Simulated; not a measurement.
Rows from a G0W0 calculation on Ga2S3 (Cc) (G0W0 on LDA, plane waves, PAW; PAW set soft_1; 4×4×2 mesh, 890 empty bands, screening to 150 eV, PAW set soft_1 files), in eV. Spin-orbit coupling is left out.

```csv
row,Σx,Σc,Vxc,Z
A,-18.62,2.10,-15.80,0.74
B,-18.89,1.97,-16.22,0.75
C,-9.73,-4.02,-14.43,0.78
D,-10.41,-4.00,-15.06,0.78
E,-19.08,1.83,-16.56,0.75
F,-9.55,-4.31,-14.55,0.78
```

Question: Which rows are filled states and which are empty ones, and how can one tell?

Filled: A, B and E. Empty: C, D and F. The sign of Σc tells: for a filled state bare exchange, which holds its interaction with itself, lies below Vxc (Σx − Vxc is -2.5 eV or lower here) and screening gives part back as a positive Σc. For an empty state Σx lies above Vxc (+4.6 eV or more) and the Coulomb hole leaves Σc negative.

Run time: 3.5 min on 1 × NVIDIA H100 80GB HBM3 (shared by up to 6 runs) with 3 threads of AMD EPYC 7R13 (Zen 3), shared host (G0W0, LDA, Ga2S3, 10 atoms, k-mesh 4×4×2, cutoff 420 eV, 890 empty bands, screening cutoff 150 eV, contour deformation).

[Paths, hosts, dates, memory and timing lines, banners, echoed tables and standing remarks are left out of the program output.]

[Logs are printed without paths, hosts, clocks, repeated set-up lines and the standing remarks that a program may print on its own settings, such as how far it seeks lower states.]

[Runs of the session that timed out or met a known fault of the program may be left out.]

[Cells called generated may have been cut or substituted from an entry of the Crystallography Open Database or the Materials Project.]

[Hosts, paths, dates, database ids (printed as entryN), source tags and the programs' standing remarks are cut or masked in the printed files.]
